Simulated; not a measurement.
A self-consistent single point of ScCl3 (R32, 8 atoms in the cell) with the unnamed code.

Computed with revPBE, default PAW files made with PBE (plane waves; the unnamed code).

```yaml
crystal:
  lattice:
    - [3.28228, 1.89502, 5.54358]
    - [-3.28228, 1.89502, 5.54358]
    - [0.00000, -3.79005, 5.54358]
  atoms:
    - { symbol: Sc, position: [0.23700, 0.23700, 0.23700] }
    - { symbol: Sc, position: [0.76300, 0.76300, 0.76300] }
    - { symbol: Cl, position: [0.43000, 0.57000, 0.00000] }
    - { symbol: Cl, position: [0.00000, 0.43000, 0.57000] }
    - { symbol: Cl, position: [0.57000, 0.00000, 0.43000] }
    - { symbol: Cl, position: [0.07000, 0.93000, 0.50000] }
    - { symbol: Cl, position: [0.50000, 0.07000, 0.93000] }
    - { symbol: Cl, position: [0.93000, 0.50000, 0.07000] }
```

Reference input (self-consistent single point, DFT, PBE, plane waves, default PAW files): kpoints.mp_grid.grid = 5 5 5; hamiltonian.xc = pbe; hamiltonian.pseudopotentials = {kind: paw} (the program's default PAW files); scf.occupations.method = cold; scf.occupations.width = 0.136 eV. This run's input differs from it in these lines:

Input for the unnamed code:
```diff
@@ -18,3 +18,3 @@
 hamiltonian:
-  xc: pbe
+  xc: revpbe
   pseudopotentials: { kind: paw }
```

Output, abridged:

```
SCF iter   1: F=—  HF=-10785.630897 eV  |F-HF|=—  |Δ(HF+E_count)|=         —  Δρ=1.97e-3  dr2=6.56e-3  ethr=1.77e-3  ⟨swp⟩=6.2  Hψ=3239  notcnv=0
all-band conjugate gradients solve this SCF's bands
preconditioner: auto → Resta (q_TF=auto, 2.244 Å⁻¹)
SCF iter   2: F=—  HF=-10785.629547 eV  |F-HF|=—  |Δ(HF+E_count)|=   1.35e-3  S|Δr|=    0.00e0  Δρ=1.12e-3  dr2=2.18e-3  ethr=1.02e-5  ⟨swp⟩=2.8  Hψ=1269  notcnv=0
   [... lines left out ...]
SCF iter   5: F=—  HF=-10785.629884 eV  |F-HF|=—  |Δ(HF+E_count)|=   4.34e-5  S|Δr|=    0.00e0  Δρ=3.06e-5  dr2=3.55e-6  ethr=4.57e-8  ⟨swp⟩=2.0  Hψ=1033  notcnv=0
SCF iter   6: F=—  HF=-10785.629886 eV  |F-HF|=—  |Δ(HF+E_count)|=   1.44e-6  S|Δr|=    0.00e0  Δρ=9.34e-6  dr2=2.91e-7  ethr=5.55e-9  ⟨swp⟩=2.1  Hψ=1162  notcnv=0
SCF iter   7: F=-10785.629886 eV  HF=-10785.629886 eV  |F-HF|=1.12e-8  |Δ(HF+E_count)|=   1.54e-7  S|Δr|=    0.00e0  Δρ=1.95e-6  dr2=1.17e-8  ethr=1.56e-10  ⟨swp⟩=9.1  Hψ=3069  notcnv=0
SCF 1 converged in 7 iterations: F = -10785.629886 eV  dr2 = 1.17e-8
Stability not checked (fill_not_monotonic)
Free energy (F): -10785.629886 eV
Internal energy: -10785.629886 eV  (E = F + TS)
E sigma→0 (E₀):  -10785.629886 eV
Fermi energy:    3.981065 eV
--- Forces (eV/Å), atoms counted from 1 ---
  atom   1  Sc     0.00000000    -0.00000011     3.74788797
  atom   2  Sc    -0.00000000     0.00000011    -3.74788797
  atom   3  Cl    -0.26275600     0.00000000    -0.00000000
  atom   4  Cl     0.13137800    -0.22755337    -0.00000001
  atom   5  Cl     0.13137800     0.22755337     0.00000001
   [... lines left out ...]
  atom   8  Cl    -0.48901668    -0.84700173    -0.00000003
--- Stress (GPa, compression-positive) ---
       11.263455      -0.000000       0.000000
       -0.000000      11.263455       0.000000
        0.000000       0.000000       8.244724
  P = ⅓ Tr σ = 10.2572 GPa (102.572 kbar)
  The stress holds the Pulay correction. Without it, at fixed plane waves, as pw.x and ABINIT print it: P = 10.2464 GPa
```

The run converged in 7 iterations. Against the reference run the pressure goes from 8.67 to 10.26 GPa, the largest force goes from 3.712 to 3.748 eV/Å and the gap on the mesh goes from 2.470 to 2.520 eV.

The starting cell was generated: these elements placed on a structure prototype, without a prior relaxation; it need not be a known phase or ordering of this composition. With a pressure of about 10 GPa the cell is away from its equilibrium volume at this level. Forces in this geometry exceed 1 eV/Å. The unnamed code's pressure includes its estimate of the finite-basis (Pulay) stress.
